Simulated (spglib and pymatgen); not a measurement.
NdNiSnH structure problem

The cell below is in an arbitrary setting: basis, origin, orientation and order of atoms are not standard.

```xyz
16
Lattice="-2.0292 3.8639 -0.4259 2.8632 -4.6479 -10.6601 -2.3520 -6.8907 -6.1600" Properties=species:S:1:pos:R:3 pbc="T T T"
H      1.1261    -6.4686   -12.8058
H     -2.0256    -2.7002    -8.7493
H     -2.8420    -0.1116    -3.9501
H      0.3097    -3.8801    -8.0066
Nd    -0.6057    -1.7816    -7.1817
Nd    -1.1103    -4.7986    -9.5742
Nd     0.1853    -7.1811   -14.7869
Nd    -1.9012     0.6008    -1.9690
Ni     0.0597    -6.9057   -11.6905
Ni    -1.7757     0.3254    -5.0654
Ni     1.5410    -3.3290    -8.8739
Ni    -3.2570    -3.2512    -7.8820
Sn    -1.8299    -4.8132    -6.2781
Sn     0.1140    -1.7670   -10.4778
Sn    -2.0189    -5.6239   -12.7321
Sn     0.3030    -0.9563    -4.0238
```

### Question
Find the space group, the conventional cell and the occupied Wyckoff positions.

### Answer
Orthorhombic, point group mmm, Pearson symbol oP16; the primitive cell holds 16 atoms. Sites, in one of the equivalent choices of origin:

Space group Pnma (No. 62); a = 7.244 Å, b = 4.385 Å, c = 8.469 Å, α = β = γ = 90.00°

| atom | site | symmetry | x | y | z |
|---|---|---|---|---|---|
| Nd | 4c | .m. | 0.0130 | 0.7500 | 0.3111 |
| Ni | 4c | .m. | 0.2207 | 0.2500 | 0.0994 |
| Sn | 4c | .m. | 0.3417 | 0.2500 | 0.4308 |
| H | 4c | .m. | 0.4410 | 0.2500 | 0.0805 |

Structure: Materials Project mp-510580, relaxed with DFT. By spglib and pymatgen, symprec 0.01 Å.
